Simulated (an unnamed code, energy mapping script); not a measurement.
# FeCl: J from the energies of magnetic orders, part 2 of 2

How strongly do the moments of FeCl couple under PBE+U (4.5 eV)? The plan is to run several orders and fit a Heisenberg model.

PBE with U = 4.5 eV on Fe d, ortho-atomic projectors; plane waves, U on orthogonalised atomic orbitals unless named otherwise, collinear spin, no spin–orbit coupling.

So far. Step 4 (Order 1: parallel, cell A of 4 atoms): The run ends ferromagnetic.

### Step 5. Run 2 (compensated +−; cell A, 4 atoms)

This order reverses 8 of the 12 neighbours at 3.99 Å and 0 of the 6 neighbours at 5.65 Å, counted for an average magnetic atom.

input.yaml

```yaml
crystal:
  lattice:
    - [0.0, -2.823238347, -2.823238347]
    - [0.0, 2.823238347, -2.823238347]
    - [5.646476694, 0.0, 0.0]
  atoms:
    - { symbol: Fe, position: [0.0, 0.5, 0.75], spin: 4.0 }
    - { symbol: Fe, position: [0.5, 0.0, 0.25], spin: -4.0 }
    - { symbol: Cl, position: [0.5, 0.5, 0.5] }
    - { symbol: Cl, position: [0.0, 0.0, 0.0] }
magnetization:
  spin_polarized: true
kpoints:
  mp_grid: { grid: [6, 6, 4] }
hamiltonian:
  xc: pbe
  hubbard:
    sites:
      - { species: Fe, l: d, u_eff: 4.5 }
      - { site: 0, l: d, u_eff: 4.5, starting_ns: [{ spin: up, occupation_matrix: fe1_major }, { spin: down, occupation_matrix: fe1_minor }] }
      - { site: 1, l: d, u_eff: 4.5, starting_ns: [{ spin: up, occupation_matrix: fe1_minor }, { spin: down, occupation_matrix: fe1_major }] }
    projectors: ortho-atomic
    occupation_matrices:
      fe1_major:
        matrix:
          - [0.986, 0.0, 0.0, 0.0, 0.0]
          - [0.0, 0.987, 0.0, 0.0, 0.0]
          - [0.0, 0.0, 0.987, 0.0, 0.0]
          - [0.0, 0.0, 0.0, 0.986, 0.0]
          - [0.0, 0.0, 0.0, 0.0, 0.987]
      fe1_minor:
        matrix:
          - [0.969, 0.0, 0.0, 0.0, 0.0]
          - [0.0, 0.032, 0.0, 0.0, 0.0]
          - [0.0, 0.0, 0.032, 0.0, 0.0]
          - [0.0, 0.0, 0.0, 0.969, 0.0]
          - [0.0, 0.0, 0.0, 0.0, 0.032]
scf:
  occupations: { method: fermi_dirac, width: 0.05 }
output:
  eigenvalues: true
  write_density: true
  write_potential: true
  elf: true
  volumetric_format: npy
```

The run is started by

```sh
$ dft run input.yaml --threads 4 --pin off --max-ram 8192MiB --backend cpu --events-out ev --progress --plain --runs-dir out
```

Numbers of over 12 decimals in the logs are rounded to 6 here.

The program printed:

```text
[...]
Crystal: 4 atoms, lattice volume = 90.012 Å³
Basis set: ecut = 420 eV, 1787 PW (Γ)
Bands: 33, of which v1, the nominal top of the filled ones, is band 23 counted from 1 (22 counted from 0)
Symmetry: 8 space group operations
[...]
k-points: 30 of 144 (time reversal used)
[...]
Starting moments: Σ|m| = 8 μB on 2 of 4 sites
Starting magnetic order: antiferromagnet; a translation exchanges its spin sublattices: spin-degenerate at every k-point
[...]
the translation (0.5, 0.5, 0.5) carries every atom to within crystal.symmetry.tolerance of an atom of its element with the starting moment reversed, but both spin channels are solved: the dense FFT box has an odd point count along it
SCF iter   1: F=—  HF=-11126.107035 eV  |F-HF|=—  |Δ(HF+E_count)|=         —  Δρ=1.29e-1 (↑1.29e-1 ↓1.29e-1)  dr2=4.19e1  dr2_m=3.87e0  M=0.000 μB ∫|m|=5.524 μB  β_m=0.30  ethr=3.10e-3  ⟨swp⟩=5.9  Hψ=8115  notcnv=0  defer=2
[...]
SCF iter  14: F=-11117.608473 eV  HF=-11117.608473 eV  |F-HF|=2.15e-8  |Δ(HF+E_count)|=   5.86e-9  Δρ=3.62e-6 (↑2.15e-6 ↓3.62e-6)  dr2=1.95e-8  dr2_m=6.99e-10  M=0.000 μB ∫|m|=5.983 μB  ethr=2.17e-10  ⟨swp⟩=3.6  Hψ=5103  notcnv=0
SCF 1 converged in 14 iterations: F = -11117.608473 eV  dr2 = 1.95e-8
[...]
SCF converged after 14 iterations
Magnetization: 0.0000 μB (23.0000 up, 23.0000 down)
Absolute magnetization: 5.9803 μB (∫|ρ↑−ρ↓|, with the PAW one-centre terms)
[...]
Per-site moments (μB) at R_I (Å): [(2.682829, 1.008561), (-2.682835, 1.008561), (-2.1804060351011355e-7, 1.008561), (-2.1804060348302163e-7, 1.008561)]
Free energy (F): -11117.608473 eV
[...]
Internal energy: -11117.608432 eV  (E = F + TS)
E sigma→0 (E₀):  -11117.608453 eV
Entropy (-TS):   -0.000041 eV (-0.010 meV/atom)
Fermi energy:    6.774885 eV
[...]
--- Specified on-site occupations, and those of the state reported ---
  electrons in the specified blocks: 13.9340 specified, 13.9318 found
[...]
--- Band table (eV; the first three rows and the last of 60) ---
  k-point 0 ↑: bands = [... 19 lower, 4.9796, 4.9796, 5.9220, 6.0569, 7.0600, 9.4336, 11.7865, 11.8182, ... 6 higher]
  k-point 1 ↑: bands = [... 19 lower, 4.9592, 4.9592, 6.0483, 6.0666, 7.7331, 9.5579, 11.5926, 11.7679, ... 6 higher]
  k-point 2 ↑: bands = [... 19 lower, 4.9386, 4.9386, 6.0396, 6.1619, 8.9605, 9.1983, 11.1369, 11.7218, ... 6 higher]
  k-point 29 ↓: bands = [... 19 lower, 4.7252, 4.9442, 6.1786, 6.3995, 10.1221, 10.1221, 11.1990, 11.7190, ... 6 higher]
Occupation matrices written to <dir>
```

The job ended after 7.9 s (4 threads of Arm Neoverse V1, shared host; peak memory 0.47 GiB).

Spin moment in the sphere by atom:

```tsv
atom	spin moment in the sphere (μB)
Fe1	2.68
Fe2	-2.68
Cl3	0.00
Cl4	0.00
```

The run ends antiferromagnetic, 24.01 meV a magnetic atom below the parallel order of its cell.

Spin density in the ac plane of the conventional cell at fractional y = 0.000, with atoms of Cl within 0.2 Å of it.

Ten even steps from '_' (-9.71 × 1e-3 e/Å³) to '@' (9.70 × 1e-3 e/Å³), each cell a mean:
```
##@@%%++::..::--++######**--____
**@@##==::__..--++##@@%%**--....
++**++++--....--++%%@@##++==----
==----++**--::--++####==--++**++
==::..--++++====++++++====##%%**
==..__..--++####==::--++##@@%%**
==::....--**@@@@::__::==##%%%%**
==--::::==**%%%%--..::==**####**
==::::::--**@@@@::__..==##%%##**
==::__..--**%%%%--__::++##@@%%**
==..__::==++****==--====**%%%%**
==::::++**==--==++****==--**##**
======++++::..--++##%%**====++++
++##**==::__..--++%%@@%%**==::::
##@@##++::....--++##%%%%**--____
**%%##++--::::--++**####++--....
```
Columns run along a (5.6 Å), rows up along c (5.6 Å), edges of the conventional cell, whose origin can differ from the input's. Atoms in or near the plane, at fractional coordinates: Cl at (0.50, 0.50), Cl at (0.00, 0.00).

ELF in the ac plane of the conventional cell at fractional y = 0.000, with atoms of Cl within 0.2 Å of it. It is the smooth field of the valence electrons, not physical close to the nuclei.

Values, 16 rows by 16 columns, each cell a mean:
```
0.55 0.78 0.83 0.63 0.26 0.07 0.02 0.01 0.01 0.02 0.04 0.14 0.45 0.77 0.83 0.66
0.82 0.84 0.75 0.44 0.17 0.07 0.04 0.03 0.03 0.03 0.05 0.11 0.29 0.63 0.82 0.84
0.79 0.72 0.49 0.23 0.14 0.09 0.07 0.07 0.08 0.07 0.08 0.12 0.17 0.35 0.63 0.77
0.49 0.37 0.21 0.16 0.17 0.14 0.16 0.26 0.29 0.21 0.14 0.15 0.17 0.17 0.29 0.45
0.16 0.12 0.10 0.14 0.16 0.23 0.44 0.63 0.66 0.55 0.32 0.18 0.15 0.12 0.10 0.14
0.04 0.04 0.06 0.10 0.21 0.48 0.76 0.83 0.84 0.81 0.63 0.32 0.14 0.08 0.05 0.04
0.02 0.02 0.04 0.12 0.37 0.71 0.84 0.78 0.73 0.83 0.81 0.55 0.21 0.07 0.03 0.02
0.01 0.02 0.04 0.15 0.49 0.79 0.83 0.54 0.39 0.73 0.84 0.66 0.29 0.07 0.02 0.01
0.01 0.02 0.04 0.14 0.45 0.77 0.84 0.66 0.56 0.78 0.83 0.63 0.26 0.07 0.03 0.01
0.02 0.03 0.05 0.10 0.29 0.63 0.83 0.84 0.82 0.84 0.75 0.44 0.16 0.07 0.04 0.03
0.08 0.07 0.08 0.12 0.17 0.35 0.63 0.77 0.79 0.72 0.49 0.23 0.14 0.09 0.07 0.07
0.29 0.21 0.14 0.15 0.17 0.17 0.29 0.45 0.49 0.37 0.21 0.16 0.17 0.14 0.17 0.26
0.66 0.55 0.32 0.18 0.15 0.12 0.10 0.14 0.16 0.12 0.10 0.14 0.16 0.23 0.44 0.63
0.84 0.81 0.63 0.31 0.14 0.08 0.05 0.04 0.04 0.04 0.06 0.10 0.21 0.48 0.75 0.83
0.73 0.83 0.81 0.55 0.21 0.07 0.03 0.02 0.02 0.02 0.04 0.12 0.37 0.72 0.84 0.78
0.37 0.73 0.84 0.67 0.29 0.08 0.02 0.01 0.01 0.02 0.04 0.16 0.50 0.79 0.82 0.54
```
Columns run along a (5.6 Å), rows up along c (5.6 Å), edges of the conventional cell, whose origin can differ from the input's. Atoms in or near the plane, at fractional coordinates: Cl at (0.50, 0.50), Cl at (0.00, 0.00).

### Step 6. Order 3: parallel, cell B of 4 atoms

The parallel order again, as the reference for this cell.

This run holds the same structure in another cell (c 5.646 → 6.915 Å, α 90.0 → 73.2°, β 90.0 → 73.2°, γ 90.0 → 60.0°).

input.yaml

```yaml
crystal:
  lattice:
    - [0.0, -2.823238347, -2.823238347]
    - [-2.823238347, 0.0, -2.823238347]
    - [2.823238347, 2.823238347, -5.646476694]
  atoms:
    - { symbol: Fe, position: [0.125, 0.125, 0.625], spin: 4.0 }
    - { symbol: Fe, position: [0.625, 0.625, 0.125], spin: 4.0 }
    - { symbol: Cl, position: [0.5, 0.5, 0.5] }
    - { symbol: Cl, position: [0.0, 0.0, 0.0] }
magnetization:
  spin_polarized: true
kpoints:
  mp_grid: { grid: [7, 7, 7] }
hamiltonian:
  xc: pbe
  hubbard:
    sites:
      - { species: Fe, l: d, u_eff: 4.5 }
      - { site: 0, l: d, u_eff: 4.5, starting_ns: [{ spin: up, occupation_matrix: fe1_major }, { spin: down, occupation_matrix: fe1_minor }] }
      - { site: 1, l: d, u_eff: 4.5, starting_ns: [{ spin: up, occupation_matrix: fe1_major }, { spin: down, occupation_matrix: fe1_minor }] }
    projectors: ortho-atomic
    occupation_matrices:
      fe1_major:
        matrix:
          - [0.986, 0.0, 0.0, 0.0, 0.0]
          - [0.0, 0.987, 0.0, 0.0, 0.0]
          - [0.0, 0.0, 0.987, 0.0, 0.0]
          - [0.0, 0.0, 0.0, 0.986, 0.0]
          - [0.0, 0.0, 0.0, 0.0, 0.987]
      fe1_minor:
        matrix:
          - [0.969, 0.0, 0.0, 0.0, 0.0]
          - [0.0, 0.032, 0.0, 0.0, 0.0]
          - [0.0, 0.0, 0.032, 0.0, 0.0]
          - [0.0, 0.0, 0.0, 0.969, 0.0]
          - [0.0, 0.0, 0.0, 0.0, 0.032]
scf:
  occupations: { method: fermi_dirac, width: 0.05 }
output:
  eigenvalues: true
```

The program printed:

```text
[...]
Crystal: 4 atoms, lattice volume = 90.012 Å³
Basis set: ecut = 420 eV, 1779 PW (Γ)
Bands: 33, of which v1, the nominal top of the filled ones, is band 23 counted from 1 (22 counted from 0)
Symmetry: 12 space group operations
[...]
k-points: 44 of 343 (time reversal used)
[...]
Starting moments: Σ|m| = 8 μB on 2 of 4 sites
[...]
k-point 0 ↑: bands = [... 19 lower, 4.4775, 4.4775, 5.1620, 5.1620, 5.6582, 5.6582, 5.6582, 6.7651, ... 6 higher]
  k-point 1 ↑: bands = [... 19 lower, 4.4622, 4.4622, 5.1981, 5.1981, 5.4959, 5.6411, 5.6411, 6.9850, ... 6 higher]
  k-point 2 ↑: bands = [... 19 lower, 4.4238, 4.4238, 5.1596, 5.2892, 5.2892, 5.5901, 5.5901, 7.4766, ... 6 higher]
  k-point 43 ↓: bands = [... 19 lower, 6.2337, 9.6624, 9.7767, 11.2917, 11.3639, 11.4761, 11.5192, 11.8371, ... 6 higher]
Occupation matrices written to <dir>
[key lines of the parts left out:]
SCF converged after 13 iterations
Magnetization: 6.0006 μB (26.0003 up, 19.9997 down)
Free energy (F): -11117.560644 eV
Fermi energy:    6.654197 eV
```

Run time: 9.4 s. Hardware: 4 threads; peak memory 0.52 GiB.

The run ends ferromagnetic. For each magnetic atom its energy differs from the parallel run of the first cell by -0.05 meV, an error that one common reference would have brought in.

### Step 7. Compensated +− start in cell B (4 atoms)

This order reverses 6 of the 12 neighbours at 3.99 Å and 6 of the 6 neighbours at 5.65 Å, counted for an average magnetic atom.

Edit input.yaml of step 6 so:

```diff
@@ -7,3 +7,3 @@
     - { symbol: Fe, position: [0.125, 0.125, 0.625], spin: 4.0 }
-    - { symbol: Fe, position: [0.625, 0.625, 0.125], spin: 4.0 }
+    - { symbol: Fe, position: [0.625, 0.625, 0.125], spin: -4.0 }
     - { symbol: Cl, position: [0.5, 0.5, 0.5] }
@@ -20,3 +20,3 @@
       - { site: 0, l: d, u_eff: 4.5, starting_ns: [{ spin: up, occupation_matrix: fe1_major }, { spin: down, occupation_matrix: fe1_minor }] }
-      - { site: 1, l: d, u_eff: 4.5, starting_ns: [{ spin: up, occupation_matrix: fe1_major }, { spin: down, occupation_matrix: fe1_minor }] }
+      - { site: 1, l: d, u_eff: 4.5, starting_ns: [{ spin: up, occupation_matrix: fe1_minor }, { spin: down, occupation_matrix: fe1_major }] }
     projectors: ortho-atomic
```

The program printed:

```text
[...]
Crystal: 4 atoms, lattice volume = 90.012 Å³
Basis set: ecut = 420 eV, 1779 PW (Γ)
Bands: 33, of which v1, the nominal top of the filled ones, is band 23 counted from 1 (22 counted from 0)
Symmetry: 6 space group operations
[...]
k-points: 44 of 343 (time reversal used)
[...]
Starting moments: Σ|m| = 8 μB on 2 of 4 sites
[...]
k-point 0 ↑: bands = [... 19 lower, 5.2519, 5.2519, 6.0371, 6.0371, 7.0392, 9.6703, 11.4418, 11.8705, ... 6 higher]
  k-point 1 ↑: bands = [... 19 lower, 5.2298, 5.2298, 6.0598, 6.0598, 7.2210, 9.6056, 11.4254, 11.8735, ... 6 higher]
  k-point 2 ↑: bands = [... 19 lower, 5.1848, 5.1848, 6.1066, 6.1066, 7.6802, 9.3806, 11.3956, 11.8808, ... 6 higher]
  k-point 43 ↓: bands = [... 19 lower, 4.8362, 4.9418, 6.1332, 6.2435, 9.8939, 10.4881, 11.1231, 11.3775, ... 6 higher]
Occupation matrices written to <dir>
[key lines of the parts left out:]
SCF converged after 16 iterations
Magnetization: -0.0000 μB (23.0000 up, 23.0000 down)
Free energy (F): -11117.598739 eV
Fermi energy:    6.772161 eV
```

Wall time 11 s (4 threads); peak memory 0.53 GiB; 43 s of CPU time.

The run ends antiferromagnetic, 19.09 meV a magnetic atom below the parallel order of its cell.

### Step 8. From energies to couplings

Each energy difference is a sum of couplings weighted by the pairs that the order reverses. A few near shells are fitted to the differences by least squares. Energies are those extrapolated to zero occupation width, not the free energies F.

The orders that converged (zero: parallel moments in the same cell):

```tsv
order	atoms	energy (meV a magnetic atom)	moments (μB)	moments kept as typed	opposed neighbours at 3.99, 5.65 Å
parallel in cell A	4	0.00	2.70	yes	0, 0
compensated +− in cell A	4	-24.01	2.68	yes	8, 0
parallel in cell B	4	0.00	2.70	yes	0, 0
compensated +− in cell B	4	-19.09	2.69	yes	6, 6
```

Fitted to E = −Σ J e·e over ordered pairs of unit vectors (J > 0 favours parallel moments):

```tsv
pair	distance (Å)	neighbours	J (meV)
Fe–Fe	3.99	12	-1.50
Fe–Fe	5.65	6	-0.0904
```

These orders cannot tell some unfitted shells from fitted ones: the value at 3.99 Å holds J(3.99) + 2 J(6.92); other unfitted shells add to the values wholly or in part. No temperature is drawn.

### Step 9. What came out

```json
{
  "lowest order tried": "compensated +− in cell A",
  "largest fitted value (a combination of shells), Fe–Fe at 3.99 Å": "-1.50 meV"
}
```

In words: Of the orders tried, FeCl prefers the order “compensated +− in cell A” under PBE+U (4.5 eV), with 8 of 12 neighbours at 3.99 Å and 0 of 6 neighbours at 5.65 Å opposed. Orders that were not tried, spirals among them, may lie lower. The largest fitted value is -1.5 meV, at 3.99 Å. It is a combination of shells that these orders cannot split, so neither its size nor its sign can be laid on that pair alone. The orders also reverse pairs at 6.92 Å, which are not fitted, so the fitted values hold their part too. No fitted order reverses the pairs at 7.99 Å, so their coupling is unknown and is set to zero in the model. 2 energy differences fix 2 couplings with none to spare, so the fit tests nothing. In the fitted orders moments change by up to 0.6 % against the parallel run of the same cell, so their size stays put. With a near shell that the orders cannot separate, no temperature is given.

[Logs and program files are shortened in this print: banners, set-up blocks, solver, clock and traceback lines can be left out without a mark of their own.]

[Logs are printed without paths, hosts, clocks, repeated set-up lines and the standing remarks that a program may print on its own settings, such as how far it seeks lower states.]

[Hosts, paths, dates, database ids (printed as entryN), source tags and the programs' standing remarks are cut or masked in the printed files.]

[Where a cell is said to come from a database of computed structures, the database is the Materials Project.]
